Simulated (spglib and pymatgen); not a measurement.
Space group Fm-3m (No. 225); a = 10.407 Å, b = 10.407 Å, c = 10.407 Å, α = 90.00°, β = 90.00°, γ = 90.00°

| atom | site | symmetry | x | y | z |
|---|---|---|---|---|---|
| Ca | 24e | 4m.m | 0.0000 | 0.0000 | 0.2692 |
| Pb | 8c | -43m | 0.2500 | 0.2500 | 0.2500 |
| Se | 4a | m-3m | 0.0000 | 0.0000 | 0.0000 |
| N | 4b | m-3m | 0.5000 | 0.5000 | 0.5000 |

Question: Decompose the zone-centre vibrations into irreducible representations and say which are IR or Raman active.

Answer: Point group m-3m, 10 atoms in the primitive cell, 30 modes. Γ = A1g + Eg + T1g + 2T2g + 5T1u + T2u. Acoustic: T1u. IR active: 4T1u. Raman active: A1g + Eg + 2T2g. Silent: T1g + T2u. (Labels as in phonopy's character tables, standard setting.)

Coordinates from mp-989582 of the Materials Project (computed, not measured). Worked out with spglib and pymatgen to 0.01 Å.
